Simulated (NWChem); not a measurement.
```csv
,SMILES,formula,geometry optimised at
A,[NH2][Zr](=[NH])[NH2],ZrN3H5,PBE0/def2-SVP
B,O(C(=C)Cl)C,C3H5ClO,B3LYP/6-31G* (spherical d)
C,Cl[Si](Cl)(O)F,SiHOCl2F,PBE-D3(BJ)/def2-SVP
D,[CH3][In]([OH])[F],CH4FInO,PBE0/def2-SVP
```

Task: Rank by dipole moment, lowest first, as NWChem gives it at LRC-wPBEh/def2-SVP; def2 core potentials past Kr. Flexible species stand in one conformer each, which need not be the lowest.

Result: B (1.64 D), C (1.90 D), D (2.46 D), A (3.02 D)
